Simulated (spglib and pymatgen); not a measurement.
Simulated powder pattern, Fe Kα, λ = 1.93735 Å (kinematic, ideal powder, no thermal factors, no anomalous dispersion; the 14 strongest lines at most, above 1 %, up to 2θ = 90°):

```json
[
 {"2θ (°)": "24.15", "I/Imax (%)": "59"},
 {"2θ (°)": "26.03", "I/Imax (%)": "59"},
 {"2θ (°)": "28.71", "I/Imax (%)": "41"},
 {"2θ (°)": "30.13", "I/Imax (%)": "37"},
 {"2θ (°)": "30.84", "I/Imax (%)": "28"},
 {"2θ (°)": "34.12", "I/Imax (%)": "28"},
 {"2θ (°)": "37.42", "I/Imax (%)": "100"},
 {"2θ (°)": "39.56", "I/Imax (%)": "94"},
 {"2θ (°)": "40.79", "I/Imax (%)": "27"},
 {"2θ (°)": "46.65", "I/Imax (%)": "44"},
 {"2θ (°)": "49.25", "I/Imax (%)": "36"},
 {"2θ (°)": "49.47", "I/Imax (%)": "35"},
 {"2θ (°)": "56.98", "I/Imax (%)": "32"},
 {"2θ (°)": "64.26", "I/Imax (%)": "36"}
]
```

Problem. Pick the candidate that matches the pattern.
A) Sb2Se3, Pnma (No. 62), a = 12.3621 Å, b = 4.0016 Å, c = 11.7136 Å, α = β = γ = 90.00°
B) In2Se3, P6₁ (No. 169), a = b = 7.2736 Å, c = 19.5425 Å, α = β = 90.00°, γ = 120.00°
C) NaSe2, I-42d (No. 122), a = b = 10.3028 Å, c = 11.9924 Å, α = β = γ = 90.00°
D) NaTl, Cmce (No. 64), a = 13.2086 Å, b = 13.8712 Å, c = 7.6683 Å, α = β = γ = 90.00°

Solution. C, NaSe2, I-42d (No. 122), a = b = 10.3028 Å, c = 11.9924 Å, α = β = γ = 90.00°

Other candidates: Sb2Se3, DFT-relaxed, Materials Project mp-2160; In2Se3, DFT-relaxed, Materials Project mp-612740; NaTl, DFT-relaxed, Materials Project mp-1192187.

Coordinates from mp-15514 of the Materials Project (computed, not measured). Analysis: spglib and pymatgen, 0.01 Å.
